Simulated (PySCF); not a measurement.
FSi, SMILES [Si]F (connectivity only; charge and spin as stated), charge +1, multiplicity 1.

The structure is a stationary point at B3LYP-D3(BJ)/def2-TZVPD.

Two levels are set side by side: TDA-PBE/def2-TZVPD (PySCF) and TDA-ωB97X/def2-TZVPD (PySCF). Vertical, same geometry. The lowest singlet is HOMO→LUMO 92 % with PBE and HOMO→LUMO 95 % with the other functional; states are paired by order. Differences are taken from unrounded values.

```json
[
 {"quantity": "lowest singlet excitation (eV)", "TDA-ωB97X": "7.53"},
 {"quantity": "lowest triplet excitation (TDA) (eV)", "TDA-ωB97X": "4.66"},
 {"quantity": "first bright state (f over 0.05) (eV)", "TDA-ωB97X": "7.53"},
 {"quantity": "its oscillator strength", "TDA-ωB97X": "0.29"}
]
```

### Question
What does TDA-PBE give, and how far is it from TDA-ωB97X? (An estimate is asked for; the answer gives what the named calculation found.)

### Answer

| quantity | TDA-PBE | TDA-PBE minus TDA-ωB97X |
|---|---|---|
| lowest singlet excitation (eV) | 7.29 | -0.23 |
| lowest triplet excitation (TDA) (eV) | 4.48 | -0.18 |
| first bright state (f over 0.05) (eV) | 7.29 | -0.23 |
| its oscillator strength | 0.22 | -0.07 |

Functionals without exact exchange tend to place singlet excitations lower, as here. Differences between two approximate levels are no errors against the true value.

Rough cost on one machine, each run with all the roots and properties that it gave: TDA-ωB97X against TDA-PBE within a factor of 2.
